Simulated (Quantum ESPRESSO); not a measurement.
**A self-consistent single point of In (I4/mmm, 1 atom in the cell) with Quantum ESPRESSO**

Method: PBE, PSlibrary PAW (PBE) pseudopotentials (plane waves; Quantum ESPRESSO 7.5).

Input:

```fortran
&control
    calculation = 'scf'
    prefix = 'run'
    outdir = './out'
    pseudo_dir = './'
    verbosity = 'high'
    tprnfor = .true.
    tstress = .true.
/
&system
    ibrav = 0
    nat = 1
    ntyp = 1
    ecutwfc = 50
    ecutrho = 300
    occupations = 'smearing'
    smearing = 'fermi-dirac'
    degauss = 0.0073499
/
&electrons
    conv_thr = 1.0d-10
    mixing_beta = 0.4
/
ATOMIC_SPECIES
In   114.8180  In.pbe-dn-kjpaw_psl.1.0.0.UPF
ATOMIC_POSITIONS crystal
In    0.00000000    0.00000000    0.00000000
K_POINTS automatic
10 10 10  0 0 0
CELL_PARAMETERS bohr
  -3.08001737     3.08001737     4.69110337
   3.08001737    -3.08001737     4.69110337
   3.08001737     3.08001737    -4.69110337
```

Log, with long lists cut:

```
     file In.pbe-dn-kjpaw_psl.1.0.0.UPF: wavefunction(s)  5S 5P 4D renormalized
     Message from routine setup:
     using ibrav=0 with symmetry is DISCOURAGED, use correct ibrav instead
     G-vector sticks info
     --------------------
     sticks:   dense  smooth     PW     G-vecs:    dense   smooth      PW
     Sum         973     659    241                15593     8553    1965

     bravais-lattice index     =            0
     lattice parameter (alat)  =       6.4015  a.u.
     unit-cell volume          =     178.0087 (a.u.)^3
     number of atoms/cell      =            1
     number of atomic types    =            1
     number of electrons       =        13.00
     number of Kohn-Sham states=           11
     kinetic-energy cutoff     =      50.0000  Ry
     charge density cutoff     =     300.0000  Ry
     scf convergence threshold =      1.0E-10
     mixing beta               =       0.4000
     number of iterations used =            8  plain     mixing
     Exchange-correlation= SLA  PW   PBX  PBC
                           (   1   4   3   4   0   0   0)

     crystal axes: (cart. coord. in units of alat)
               a(1) = (  -0.481138   0.481138   0.732811 )
               a(2) = (   0.481138  -0.481138   0.732811 )
               a(3) = (   0.481138   0.481138  -0.732811 )

     reciprocal axes: (cart. coord. in units 2 pi/alat)
               b(1) = (  0.000000  1.039202  0.682304 )
               b(2) = (  1.039202  0.000000  0.682304 )
               b(3) = (  1.039202  1.039202  0.000000 )

     ./In.pbe-dn-kjpaw_psl.1.0.0.UPF
     Pseudo is Projector augmented-wave + core cor, Zval = 13.0
     Shape of augmentation charge: PSQ
     Using radial grid of 1241 points,  6 beta functions with:
     Q(r) pseudized with 0 coefficients

     atomic species   valence    mass     pseudopotential
     In               13.00   114.81800     In( 1.00)

     16 Sym. Ops., with inversion, found

   Cartesian axes

     site n.     atom                  positions (alat units)
         1        In     tau(   1) = (   0.0000000   0.0000000   0.0000000  )

   Crystallographic axes

     site n.     atom                  positions (cryst. coord.)
         1        In     tau(   1) = (  0.0000000  0.0000000  0.0000000  )

     number of k points=   102  Fermi-Dirac smearing, width (Ry)=  0.0073
                       cart. coord. in units 2pi/alat
        k(    1) = (   0.0000000   0.0000000   0.0000000), wk =   0.0020000
        k(    2) = (   0.1039202   0.1039202   0.0000000), wk =   0.0080000
        k(    3) = (   0.2078404   0.2078404   0.0000000), wk =   0.0080000
   [... 99 lines left out ...]

     Dense  grid:    15593 G-vectors     FFT dimensions: (  36,  36,  36)

     Smooth grid:     8553 G-vectors     FFT dimensions: (  30,  30,  30)

     Initial potential from superposition of free atoms

     starting charge      12.9964, renormalised to      13.0000

     Self-consistent Calculation

     iteration #  1     ecut=    50.00 Ry     beta= 0.40
     Davidson diagonalization with overlap

---- Real-time Memory Report at c_bands before calling an iterative solver
            94 MiB given to the printing process from OS
            37 MiB allocation reported by mallinfo(arena+hblkhd)
------------------
     ethr =  1.00E-02,  avg # of iterations =  4.6

     Threshold (ethr) on eigenvalues was too large:
     Diagonalizing with lowered threshold

     Davidson diagonalization with overlap

---- Real-time Memory Report at c_bands before calling an iterative solver
           116 MiB given to the printing process from OS
            41 MiB allocation reported by mallinfo(arena+hblkhd)
------------------
     ethr =  4.77E-05,  avg # of iterations =  3.8

     total energy              =    -410.76585469 Ry
     estimated scf accuracy    <       0.00603767 Ry

     iteration #  2     ecut=    50.00 Ry     beta= 0.40
     Davidson diagonalization with overlap

---- Real-time Memory Report at c_bands before calling an iterative solver
           118 MiB given to the printing process from OS
            43 MiB allocation reported by mallinfo(arena+hblkhd)
------------------
     ethr =  4.64E-05,  avg # of iterations =  1.0

     total energy              =    -410.76617002 Ry
     estimated scf accuracy    <       0.00097122 Ry

     iteration #  3     ecut=    50.00 Ry     beta= 0.40
     Davidson diagonalization with overlap

---- Real-time Memory Report at c_bands before calling an iterative solver
           118 MiB given to the printing process from OS
            43 MiB allocation reported by mallinfo(arena+hblkhd)
------------------
     ethr =  7.47E-06,  avg # of iterations =  2.6

     total energy              =    -410.76628614 Ry
     estimated scf accuracy    <       0.00012565 Ry

   [... 3 blocks of this kind left out ...]

     iteration #  7     ecut=    50.00 Ry     beta= 0.40
     Davidson diagonalization with overlap

---- Real-time Memory Report at c_bands before calling an iterative solver
           119 MiB given to the printing process from OS
            44 MiB allocation reported by mallinfo(arena+hblkhd)
------------------
     ethr =  9.63E-11,  avg # of iterations =  2.1

     total energy              =    -410.76629962 Ry
     estimated scf accuracy    <          2.0E-09 Ry

     iteration #  8     ecut=    50.00 Ry     beta= 0.40
     Davidson diagonalization with overlap

---- Real-time Memory Report at c_bands before calling an iterative solver
           120 MiB given to the printing process from OS
            44 MiB allocation reported by mallinfo(arena+hblkhd)
------------------
     ethr =  1.54E-11,  avg # of iterations =  1.3

     End of self-consistent calculation

          k = 0.0000 0.0000 0.0000 (  1079 PWs)   bands (ev):

    -4.4805  -4.3817  -4.3817  -4.3047  -4.1967   0.7307  20.7084  20.7084
    20.8609  22.0515  24.1560

     occupation numbers
     1.0000   1.0000   1.0000   1.0000   1.0000   1.0000   0.0000   0.0000
     0.0000   0.0000   0.0000

          k = 0.1039 0.1039 0.0000 (  1066 PWs)   bands (ev):

    -4.4388  -4.4033  -4.3560  -4.2951  -4.2132   1.0352  19.1432  19.3380
    19.7051  20.8326  25.2399

     occupation numbers
     1.0000   1.0000   1.0000   1.0000   1.0000   1.0000   0.0000   0.0000
     0.0000   0.0000   0.0000

   [... 100 blocks of this kind left out ...]

     the Fermi energy is    10.2010 ev

!    total energy              =    -410.76629962 Ry
     estimated scf accuracy    <          4.5E-12 Ry
     smearing contrib. (-TS)   =      -0.00102279 Ry
     internal energy E=F+TS    =    -410.76527683 Ry

     The total energy is F=E-TS. E is the sum of the following terms:
     one-electron contribution =     -34.83529128 Ry
     hartree contribution      =      29.68187228 Ry
     xc contribution           =     -46.21712455 Ry
     ewald contribution        =     -86.76095159 Ry
     one-center paw contrib.   =    -272.63378169 Ry
      -> PAW hartree energy AE =      97.33007240 Ry
      -> PAW hartree energy PS =     -96.93391909 Ry
      -> PAW xc energy AE      =    -318.75372247 Ry
      -> PAW xc energy PS      =      45.72378747 Ry
      -> total E_H with PAW    =      30.07802559 Ry
      -> total E_XC with PAW   =    -319.24705955 Ry

     convergence has been achieved in   8 iterations

     Forces acting on atoms (cartesian axes, Ry/au):

     atom    1 type  1   force =     0.00000000    0.00000000    0.00000000

     Total force =     0.000000     Total SCF correction =     0.000000

          total   stress  (Ry/bohr**3)                   (kbar)     P=       -0.06
   0.00004858  -0.00000000  -0.00000000            7.15       -0.00       -0.00
  -0.00000000   0.00004858  -0.00000000           -0.00        7.15       -0.00
  -0.00000000  -0.00000000  -0.00009837           -0.00       -0.00      -14.47

   JOB DONE.
```

The run converged in 8 iterations.

The starting cell has typed, rounded lattice constants, without a prior relaxation at this level. Its lattice was rescaled by up to half a per cent.
